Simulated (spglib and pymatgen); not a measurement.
Simulated powder pattern, Cu Kα1, λ = 1.54056 Å (kinematic, ideal powder, no thermal factors, no anomalous dispersion; the 14 strongest lines at most, above 1 %, up to 2θ = 90°):

| 2θ (°) | I/Imax (%) |
|---|---|
| 19.68 | 24 |
| 34.33 | 100 |
| 34.85 | 28 |
| 35.59 | 27 |
| 40.02 | 32 |
| 40.44 | 31 |
| 41.54 | 26 |
| 43.45 | 29 |
| 43.65 | 20 |
| 43.80 | 36 |
| 45.88 | 29 |
| 46.86 | 37 |
| 55.21 | 27 |
| 79.30 | 17 |

Task: Pick the candidate that matches the pattern.
A) Si2Mo, I4/mmm (No. 139), a = b = 3.2043 Å, c = 7.8162 Å, α = β = γ = 90.00°
B) MoS2, P6₃/mmc (No. 194), a = b = 3.1854 Å, c = 13.1784 Å, α = β = 90.00°, γ = 120.00°
C) Mo2As3, C2/m (No. 12), a = 13.3979 Å, b = 3.2769 Å, c = 9.6616 Å, α = γ = 90.00°, β = 124.70°
D) MoAs2, C2/m (No. 12), a = 9.0700 Å, b = 3.3246 Å, c = 7.7487 Å, α = γ = 90.00°, β = 119.36°

Result: D, MoAs2, C2/m (No. 12), a = 9.0700 Å, b = 3.3246 Å, c = 7.7487 Å, α = γ = 90.00°, β = 119.36°

Other candidates: Si2Mo, DFT-relaxed, Materials Project mp-2592; MoS2, DFT-relaxed, Materials Project mp-1018809; Mo2As3, DFT-relaxed, Materials Project mp-542454.

Structure: Materials Project mp-1337, relaxed with DFT. By spglib and pymatgen, symprec 0.01 Å.
